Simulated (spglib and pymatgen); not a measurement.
# BaLaCuS₃ structure problem

An unreduced description of a crystal follows.

```cif
data_Ba4Cu4La4S12
_chemical_formula_sum 'Ba4 Cu4 La4 S12'
_space_group_name_H-M_alt 'P 1'
_space_group_IT_number 1
_cell_length_a 16.98454
_cell_length_b 16.44218
_cell_length_c 11.89310
_cell_angle_alpha 43.670
_cell_angle_beta 134.446
_cell_angle_gamma 165.482
loop_
_space_group_symop_operation_xyz
  'x, y, z'
loop_
_atom_site_label
_atom_site_type_symbol
_atom_site_fract_x
_atom_site_fract_y
_atom_site_fract_z
_atom_site_occupancy
Ba1 Ba 0.66622 0.26417 0.35408 1
Ba2 Ba 0.16622 0.39749 0.73638 1
Ba3 Ba 0.66622 0.76417 0.36970 1
Ba4 Ba 0.16622 0.89749 0.72076 1
Cu1 Cu 0.66622 0.33294 0.00148 1
Cu2 Cu 0.16622 0.82872 0.50570 1
Cu3 Cu 0.16622 0.32872 0.08898 1
Cu4 Cu 0.66622 0.83294 0.58476 1
La1 La 0.16622 0.07044 0.87362 1
La2 La 0.66622 0.09122 0.85284 1
La3 La 0.66622 0.59122 0.21684 1
La4 La 0.16622 0.57044 0.23762 1
S1 S 0.16622 0.80596 0.11591 1
S2 S 0.66622 0.19144 0.99480 1
S3 S 0.16622 0.30596 0.52429 1
S4 S 0.66622 0.85570 0.97455 1
S5 S 0.16622 0.97022 0.21602 1
S6 S 0.66622 0.69144 0.87444 1
S7 S 0.66622 0.02963 0.44506 1
S8 S 0.66622 0.52963 0.74780 1
S9 S 0.16622 0.63203 0.64540 1
S10 S 0.66622 0.35570 0.56617 1
S11 S 0.16622 0.47022 0.09566 1
S12 S 0.16622 0.13203 0.34266 1
```

Find the space group, the conventional cell and the occupied Wyckoff positions.

Orthorhombic, point group mmm, Pearson symbol oP24; the primitive cell holds 24 atoms. Sites, in one of the equivalent choices of origin:

Space group Pnma (No. 62); a = 11.3534 Å, b = 4.2578 Å, c = 11.8931 Å, α = β = γ = 90.00°

| atom | site | symmetry | x | y | z |
|---|---|---|---|---|---|
| Ba | 4c | .m. | 0.1833 | 0.7500 | 0.4922 |
| La | 4c | .m. | 0.4896 | 0.2500 | 0.3180 |
| Cu | 4c | .m. | 0.2479 | 0.2500 | 0.7084 |
| S | 4c | .m. | 0.0512 | 0.2500 | 0.6514 |
| S | 4c | .m. | 0.1106 | 0.7500 | 0.0602 |
| S | 4c | .m. | 0.2251 | 0.2500 | 0.2958 |

Structure: Materials Project mp-18079, relaxed with DFT. Worked out with spglib and pymatgen to 0.01 Å.
